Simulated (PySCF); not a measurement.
Gas-phase reaction: 2 SnCl₄ + H₂O₂ ⇌ 2 SnHCl + 3 Cl₂ + 2 O

Computed with PySCF (xtb for GFN2) and rigid-rotor harmonic-oscillator thermochemistry at 1 bar. S°(298 K) at PBE0/def2-TZVP differs from the NASA 1993 table for H₂O₂ (-8 J/mol/K); whether the harmonic model or the table's entry is off was not settled. † marks an energy on the PBE0/def2-TZVP geometry and frequencies; other levels use their own. CCSD(T) freezes the core. Open shells (unrestricted): O (multiplicity 3, electronic degeneracy 9); the rest are closed-shell singlets. GFN2 has no spin-polarisation term. Spin-orbit splitting is ignored; it lowers the true energy and changes the entropy of O. Sn: scalar-relativistic def2 core potential, no spin-orbit coupling. No R ln 2 is added for the mirror-image form of H₂O₂. SnHCl: computed as isolated molecules; such fragments, hydroxides, amides, oligomers or adducts are transient or little studied in the gas. CCSD(T) isn't extrapolated to the basis-set limit; its ΔH°(298 K) is 1612.6 kJ in def2-SVP and 1629.2 kJ in def2-TZVPP. The harmonic model lacks anharmonicity and excited electronic states, which grow with temperature; levels with a mode under 35 cm⁻¹ are left out. Internal rotation in H₂O₂ is treated as a harmonic vibration of one conformer, which makes the entropy rough. Soft modes under 120 cm⁻¹ make the harmonic entropy rough for SnCl₄. Warning, point group unlike the PBE0 one: H₂O₂ (GFN2-xTB).

ΔH° and ΔS° at 298 K: BLYP/def2-TZVP† 1518 kJ, 577 J/K; CCSD(T)/def2-SVP† 1613 kJ, 577 J/K; GFN2-xTB 1875 kJ, 550 J/K; HF/def2-TZVP† 1228 kJ, 577 J/K; M06-2X/def2-TZVP† 1705 kJ, 577 J/K.

Question: With the heat capacities included, give log10 K (1 bar) at 500, 600, 800, 1200, 1800 K from BLYP/def2-TZVP†, CCSD(T)/def2-SVP†, GFN2-xTB, HF/def2-TZVP†, M06-2X/def2-TZVP†.

Answer: 
```tsv
T (K)	BLYP/def2-TZVP†	CCSD(T)/def2-SVP†	GFN2-xTB	HF/def2-TZVP†	M06-2X/def2-TZVP†
500	-128.5	-138.4	-167.2	-98.2	-148.0
600	-102.1	-110.4	-134.6	-76.9	-118.4
800	-69.2	-75.4	-93.9	-50.3	-81.4
1200	-36.3	-40.5	-53.2	-23.7	-44.5
1800	-14.6	-17.3	-26.3	-6.2	-20.0
```
